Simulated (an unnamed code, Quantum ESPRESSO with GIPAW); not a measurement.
# From a field gradient to a quadrupolar line: 17O in Mg3H4O5

A plane-wave PAW calculation (PBEsol, the unnamed code) gives this electric field gradient, in 10²¹ V/m² and Cartesian axes, at one O site of Mg3H4O5 (atom 7; hydroxyl; 4 neighbours; site symmetry 3m):

```
     -6.9597        0.0000        0.0000
      0.0000       -6.9597        0.0000
      0.0000        0.0000       13.9194
```

17O has spin 5/2, Q = -0.02558 barn and |γ|/2π = 5.7742 MHz/T. The cell is the P-3m1 form of a database entry, atoms relaxed, static and at 0 K. The PAW files were made for PBE.

**Task.** Find C_Q, η_Q and ν_Q, and the shift and width of the central transition under fast MAS at 16.4 T and 18.8 T.

1. The tensor is symmetric and traceless. Its eigenvalues, ordered by size, are V_xx = -6.9597, V_yy = -6.9597 and V_zz = 13.9194.

2. η_Q = (V_xx − V_yy)/V_zz = 0.000.

3. C_Q = eQV_zz/h. One unit of 10²¹ V/m² with one barn gives 24.18 MHz, so C_Q = 24.18 × −0.02558 × 13.9194 = -8.609 MHz. A spectrum shows its size, not its sign.

4. ν_Q = 3C_Q/[2I(2I−1)] = 1.291 MHz in size, and P_Q = |C_Q|√(1 + η²/3) = 8.609 MHz.

5. The resonances lie at ν0 = 94.70 and 108.56 MHz, so ν_Q/ν0 is 0.014 at most and second order holds. The centre of gravity moves by δ_Q = −(3/40)(P_Q/ν0)² F × 10⁶ ppm, with F = [I(I+1) − 3/4]/[I²(2I−1)²] = 0.08: -49.6 ppm at 16.4 T and -37.7 ppm at 18.8 T.

6. Summing the second-order term over orientations gives a full width of 106 ppm (10 kHz) and 80.9 ppm (8.8 kHz). In ppm both fall as 1/B²: (16.4/18.8)² = 0.761. The spinning rate must pass the static width for this shape to show cleanly.

Measured cost (Mg3H4O5, 12 atoms), on shared hosts:

| program | run | level | k-mesh | cutoff | hardware | runs | wall time |
| --- | --- | --- | --- | --- | --- | --- | --- |
| unnamed code | SCF and fields at the nuclei | PBEsol | 7×7×2 | 420 eV | 4 threads of Arm Neoverse V1 | 1 | 0.95 s |

Each time is that of one step. Some steps read the files of earlier runs, which need not all be listed here.

[Banner, clock, file and message-heading lines were taken out of the pw.x and gipaw.x logs.]

[Logs are printed without paths, hosts, clocks, repeated set-up lines and the standing remarks that a program may print on its own settings, such as how far it seeks lower states.]

[Hosts, paths, dates, database ids (printed as entryN), source tags and the programs' standing remarks are cut or masked in the printed files.]

[This study's Quantum ESPRESSO runs used a patched development version (8.0dev).]
